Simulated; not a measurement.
The lowest doublet and quartet of FSi (SMILES F[Si]); geometries from B3LYP-D3(BJ)/def2-TZVP, each state relaxed from the structure named, with no frequency check.
Doublet at the quartet's geometry (charge 0, multiplicity 2):
```xyz
2

F      0.0000     0.0000    -0.9902
Si     0.0000     0.0000     0.6365
```

A positive gap puts the quartet lower; no zero-point energy. U- takes an unrestricted doublet. The quartet is unrestricted in single-reference levels. Active spaces average the two states.

Cores are frozen in the correlated methods.

Codes used: unnamed code (Gaussian basis) for Hartree–Fock, density functionals and correlated methods. Each number belongs to the level named beside it.

```json
[
 {"level": "U-HF/cc-pV(Q+d)Z", "gap E(doublet) − E(quartet), vertical, at the quartet's geometry (kcal/mol)": "-56.77"},
 {"level": "U-r2SCAN/def2-TZVPP", "gap E(doublet) − E(quartet), vertical, at the quartet's geometry (kcal/mol)": "-73.78"},
 {"level": "U-B2PLYP/def2-TZVPP", "gap E(doublet) − E(quartet), vertical, at the quartet's geometry (kcal/mol)": "…"},
 {"level": "U-CCSD(T)/cc-pV(D+d)Z", "gap E(doublet) − E(quartet), vertical, at the quartet's geometry (kcal/mol)": "-80.71"},
 {"level": "U-CCSD(T)/cc-pV(T+d)Z", "gap E(doublet) − E(quartet), vertical, at the quartet's geometry (kcal/mol)": "-81.74"},
 {"level": "U-CCSDT/cc-pV(D+d)Z", "gap E(doublet) − E(quartet), vertical, at the quartet's geometry (kcal/mol)": "-80.77"},
 {"level": "U-CCSDT(Q)/cc-pV(D+d)Z", "gap E(doublet) − E(quartet), vertical, at the quartet's geometry (kcal/mol)": "-80.83"},
 {"level": "U-CCSDT(Q)/cc-pV(T+d)Z", "gap E(doublet) − E(quartet), vertical, at the quartet's geometry (kcal/mol)": "-81.90"},
 {"level": "SA-CASSCF(3,4)/cc-pV(T+d)Z", "gap E(doublet) − E(quartet), vertical, at the quartet's geometry (kcal/mol)": "…"}
]
```

Q: Complete the blanks.

A: 
- U-B2PLYP/def2-TZVPP, gap E(doublet) − E(quartet), vertical, at the quartet's geometry (kcal/mol): -86.06
- SA-CASSCF(3,4)/cc-pV(T+d)Z, gap E(doublet) − E(quartet), vertical, at the quartet's geometry (kcal/mol): -72.18

The program is a first-principles code.
